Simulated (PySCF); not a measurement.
Precursor series Zr N(CH3)2-Br. Gas-phase values, no solvent. One relaxed conformer stands for each flexible species; it need not be the lowest.

Method: TPSSh-D3(BJ)/def2-TZVP // PBE-D3(BJ)/def2-SVP in PySCF 2.14.0. All candidates: neutral, multiplicity 1. 

| Quantity | Result |
|---|---|
| HOMO–LUMO gap | 5.05 eV |
| HOMO | -5.82 eV |
| LUMO | -0.77 eV |

Name which member has these values.
A. [Zr(N(CH3)2)(Br)3]
B. [Zr(Br)4]
C. [Zr(N(CH3)2)3(Br)]
D. [Zr(N(CH3)2)2(Br)2]

C, [Zr(N(CH3)2)3(Br)]. The others give [Zr(Br)4]: 4.95 eV, -8.27 eV, -3.32 eV; [Zr(N(CH3)2)(Br)3]: 4.05 eV, -6.74 eV, -2.69 eV; [Zr(N(CH3)2)2(Br)2]: 4.35 eV, -6.19 eV, -1.84 eV
